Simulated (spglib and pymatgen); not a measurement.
Space group P2₁/c (No. 14); a = 5.327 Å, b = 5.762 Å, c = 9.241 Å, α = 90.00°, β = 124.43°, γ = 90.00°

```
atom  site  symmetry       x       y       z
----  ----  --------  ------  ------  ------
Li      2d        -1  0.5000  0.0000  0.5000
Tb      4e         1  0.7287  0.0796  0.2483
Ru      2a        -1  0.0000  0.0000  0.0000
O       4e         1  0.1279  0.9577  0.2452
O       4e         1  0.2346  0.2951  0.0621
O       4e         1  0.3608  0.8208  0.0557
```

Question: Do the factor-group analysis of the Γ-point phonons.

Answer: Point group 2/m, 20 atoms in the primitive cell, 60 modes. Γ = 12Ag + 12Bg + 18Au + 18Bu. Acoustic: Au + 2Bu. IR active: 17Au + 16Bu. Raman active: 12Ag + 12Bg. Silent: none. (Labels as in phonopy's character tables, standard setting.)

Question: Which tensor components does the point group allow?

Answer: 
| Item | Result |
|---|---|
| Point group | 2/m |
| Centre of inversion | yes |
| Chiral (Sohncke) group | no |
| Spontaneous polarisation | forbidden |
| Dielectric tensor | 4 independent; non-zero ε11, ε22, ε33, ε13 |
| Piezoelectric tensor | all zero |
| Elastic tensor | 13 independent; non-zero C11, C12, C13, C15, C22, C23, C25, C33, C35, C44, C46, C55, C66 |

(Cartesian frame: b along y, a along x; Voigt indices.)

Structure: Materials Project mp-1210924, relaxed with DFT. By spglib and pymatgen, symprec 0.01 Å.
